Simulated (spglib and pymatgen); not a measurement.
```yaml
crystal:
  lattice:
    - [8.35119, 0.00000, 0.00000]
    - [2.06112, 8.12140, 0.00000]
    - [0.00244, 2.40819, 9.84029]
  atoms:
    - { symbol: Te, position: [0.81238, 0.74379, 0.81605] }
    - { symbol: Te, position: [0.18762, 0.25621, 0.18395] }
    - { symbol: Te, position: [0.51726, 0.00144, 0.80057] }
    - { symbol: Te, position: [0.48274, 0.99856, 0.19943] }
    - { symbol: Te, position: [0.68534, 0.25959, 0.71456] }
    - { symbol: Te, position: [0.31466, 0.74041, 0.28544] }
    - { symbol: Te, position: [0.99086, 0.00318, 0.80461] }
    - { symbol: Te, position: [0.00914, 0.99682, 0.19539] }
    - { symbol: I, position: [0.82010, 0.70688, 0.55151] }
    - { symbol: I, position: [0.17990, 0.29312, 0.44849] }
    - { symbol: I, position: [0.68024, 0.28797, 0.43718] }
    - { symbol: I, position: [0.31976, 0.71203, 0.56282] }
    - { symbol: I, position: [0.16619, 0.28698, 0.81978] }
    - { symbol: I, position: [0.83381, 0.71302, 0.18022] }
    - { symbol: I, position: [0.31082, 0.71366, 0.92430] }
    - { symbol: I, position: [0.68918, 0.28634, 0.07570] }
```

### Question
Give the reciprocal lattice vectors (with 2π) and the volume of the Brillouin zone.

### Answer
rows in 1/Å:
```
 0.7524  -0.1909   0.0465
 0.0000   0.7737  -0.1893
 0.0000   0.0000   0.6385
```

Zone volume 0.3717 Å⁻³.

### Question
How many irreducible k-points remain of a Γ-centred 4×4×4 mesh, with time reversal?

### Answer
36 of 64.

The structure is the DFT-relaxed one (GGA, GGA+U or r2SCAN) of Materials Project entry mp-23273. (spglib and pymatgen; tolerance 0.01 Å.)
